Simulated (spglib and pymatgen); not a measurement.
Space group Cmcm (No. 63); a = 3.7931 Å, b = 10.6867 Å, c = 4.5177 Å, α = β = γ = 90.00°

| atom | site | symmetry | x | y | z |
|---|---|---|---|---|---|
| Gd | 4c | m2m | 0.0000 | 0.1380 | 0.2500 |
| Pd | 4c | m2m | 0.0000 | 0.4144 | 0.2500 |

**Question.** List the spots of the zero-order Laue zone for the beam along [011].

**Answer.** one of each Friedel pair, out to 0.96 1/Å (kinematic intensities, thin crystal, no double diffraction; above 0.5 % of the strongest):

```json
[
 {"hkl": "1 1 -1", "g (1/Å)": "0.357", "d (Å)": "2.803", "I (%)": "78"},
 {"hkl": "1 -1 1", "g (1/Å)": "0.357", "d (Å)": "2.803", "I (%)": "78"},
 {"hkl": "0 2 -2", "g (1/Å)": "0.481", "d (Å)": "2.081", "I (%)": "1.6"},
 {"hkl": "200", "g (1/Å)": "0.527", "d (Å)": "1.897", "I (%)": "100"},
 {"hkl": "2 2 -2", "g (1/Å)": "0.713", "d (Å)": "1.402", "I (%)": "0.8"},
 {"hkl": "2 -2 2", "g (1/Å)": "0.713", "d (Å)": "1.402", "I (%)": "0.8"},
 {"hkl": "1 3 -3", "g (1/Å)": "0.768", "d (Å)": "1.303", "I (%)": "26"},
 {"hkl": "1 -3 3", "g (1/Å)": "0.768", "d (Å)": "1.303", "I (%)": "26"},
 {"hkl": "3 1 -1", "g (1/Å)": "0.827", "d (Å)": "1.210", "I (%)": "17"},
 {"hkl": "3 -1 1", "g (1/Å)": "0.827", "d (Å)": "1.210", "I (%)": "17"},
 {"hkl": "0 4 -4", "g (1/Å)": "0.961", "d (Å)": "1.040", "I (%)": "17"}
]
```

Coordinates from mp-11427 of the Materials Project (computed, not measured). (spglib and pymatgen; tolerance 0.01 Å.)
